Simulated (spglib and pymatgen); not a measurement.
# BaDyFe2O5: one structure

This cell was written in a non-standard basis with a shifted origin.

```yaml
crystal:
  lattice:
    - [7.74202, -3.12470, 3.03072]
    - [5.78046, -8.91536, -3.15188]
    - [7.69338, -1.82670, -0.72999]
  atoms:
    - { symbol: Ba, position: [0.85962, 0.48224, 0.66157] }
    - { symbol: Ba, position: [0.85962, 0.48224, 0.16157] }
    - { symbol: Dy, position: [0.85962, 0.98224, 0.16157] }
    - { symbol: Dy, position: [0.85962, 0.98224, 0.66157] }
    - { symbol: Fe, position: [0.35962, 0.75994, 0.63387] }
    - { symbol: Fe, position: [0.35962, 0.74534, 0.14847] }
    - { symbol: Fe, position: [0.35962, 0.21914, 0.17467] }
    - { symbol: Fe, position: [0.35962, 0.20454, 0.68927] }
    - { symbol: O, position: [0.85962, 0.16544, 0.22837] }
    - { symbol: O, position: [0.35962, 0.16494, 0.47317] }
    - { symbol: O, position: [0.35962, 0.46834, 0.92547] }
    - { symbol: O, position: [0.35962, 0.49614, 0.39767] }
    - { symbol: O, position: [0.35962, 0.16494, 0.98457] }
    - { symbol: O, position: [0.85962, 0.79904, 0.09477] }
    - { symbol: O, position: [0.35962, 0.79954, 0.33857] }
    - { symbol: O, position: [0.85962, 0.16584, 0.72797] }
    - { symbol: O, position: [0.85962, 0.79864, 0.59517] }
    - { symbol: O, position: [0.35962, 0.79954, 0.84997] }
```

Question: Reduce this cell to its standard setting and name the space group.

Answer: Orthorhombic, point group mmm, Pearson symbol oP18; the primitive cell holds 18 atoms. Sites, in one of the equivalent choices of origin:

Space group Pmma (No. 51); a = 7.9409 Å, b = 3.9787 Å, c = 7.7314 Å, α = β = γ = 90.00°

```csv
atom,site,symmetry,x,y,z
Ba,2a,.2/m.,0.0000,0.0000,0.0000
Dy,2c,.2/m.,0.0000,0.0000,0.5000
Fe,2f,mm2,0.2500,0.5000,0.7369
Fe,2f,mm2,0.2500,0.5000,0.2777
O,4j,.m.,0.0057,0.5000,0.6827
O,2e,mm2,0.2500,0.0000,0.3168
O,2e,mm2,0.2500,0.0000,0.6836
O,2f,mm2,0.7500,0.5000,0.0139
```

Coordinates from mp-24971 of the Materials Project (computed, not measured). (spglib and pymatgen; tolerance 0.01 Å.)
